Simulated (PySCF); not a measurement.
Gas-phase reaction: GeO2 + 4 Ge2H6 → 2 O + 3 Ge3H8

Method: PySCF energies plus ideal-gas RRHO corrections (1 bar). † marks an energy on the PBE0/def2-TZVP geometry and frequencies. MP2 freezes the core. Open shells (unrestricted): O (multiplicity 3); the rest are closed-shell singlets. Spin-orbit splitting is ignored; it lowers the true energy and changes the entropy of O. Ge: all electrons, no relativistic terms. GeO2: computed as isolated molecules; such fragments, hydroxides, amides, oligomers or adducts are transient or little studied in the gas. MP2 isn't extrapolated to the basis-set limit.

```
level              ΔH°(298 K), kJ
-----------------  --------------
BLYP/def2-TZVP†        (withheld)
M06-2X/def2-TZVP†             601
MP2/def2-TZVPP†        (withheld)
PBE0/def2-SVP†                541
r2SCAN/def2-TZVP†             611
LDA/def2-TZVP†         (withheld)
```

### Question
Complete the blanks.

### Answer

- BLYP/def2-TZVP†, ΔH°(298 K), kJ: 704
- MP2/def2-TZVPP†, ΔH°(298 K), kJ: 666
- LDA/def2-TZVP†, ΔH°(298 K), kJ: 811
